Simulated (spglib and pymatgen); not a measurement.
Simulated powder pattern, Cu Kα, λ = 1.54184 Å (kinematic, ideal powder, no thermal factors, no anomalous dispersion; the 14 strongest lines at most, above 1 %, up to 2θ = 90°):

| 2θ (°) | I/Imax (%) |
|---|---|
| 20.97 | 30 |
| 21.00 | 60 |
| 29.85 | 100 |
| 29.87 | 50 |
| 36.78 | 62 |
| 42.75 | 21 |
| 48.04 | 24 |
| 48.08 | 24 |
| 48.10 | 24 |
| 52.97 | 13 |
| 53.01 | 26 |
| 66.24 | 25 |
| 66.28 | 13 |
| 74.37 | 13 |

### Question
To which candidate does the pattern belong?
(A) Ba(SmSe2)2, Pnma (No. 62), a = 12.9116 Å, b = 4.2878 Å, c = 15.4097 Å, α = β = γ = 90.00°
(B) Ba3(BO3)2, R-3c, hexagonal axes (No. 167), a = b = 9.5748 Å, c = 13.5267 Å, α = β = 90.00°, γ = 120.00°
(C) Ba3SmB24, P4/mmm (No. 123), a = b = 4.2300 Å, c = 16.9455 Å, α = β = γ = 90.00°
(D) Sm(Co2B)6, R-3m, hexagonal axes (No. 166), a = b = 9.4130 Å, c = 7.4327 Å, α = β = 90.00°, γ = 120.00°

### Answer
C, Ba3SmB24, P4/mmm (No. 123), a = b = 4.2300 Å, c = 16.9455 Å, α = β = γ = 90.00°

Other candidates: Ba(SmSe2)2, DFT-relaxed, Materials Project mp-1193757; Ba3(BO3)2, DFT-relaxed, Materials Project mp-755417; Sm(Co2B)6, DFT-relaxed, Materials Project mp-1105798.

Structure: Materials Project mp-1228060, relaxed with DFT. (spglib and pymatgen; tolerance 0.01 Å.)
